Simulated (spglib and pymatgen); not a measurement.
```yaml
crystal:
  lattice:
    - [0.00000, 3.49532, 2.16609]
    - [1.25163, 0.00000, 2.16609]
    - [1.25163, 3.49532, 0.00000]
  atoms:
    - { symbol: B, position: [0.00005, 0.00005, 0.99995] }
    - { symbol: N, position: [0.66665, 0.66665, 0.33335] }
```

### Question
Give it as an XYZ file.

### Answer

```xyz
2
Lattice="0.0000 3.4953 2.1661 1.2516 0.0000 2.1661 1.2516 3.4953 0.0000" Properties=species:S:1:pos:R:3 pbc="T T T"
B      1.2516     3.4953     0.0002
N      1.2516     3.4953     2.8880
```

The structure is the DFT-relaxed one (GGA, GGA+U or r2SCAN) of Materials Project entry mp-685145. Analysis: spglib and pymatgen, 0.01 Å.
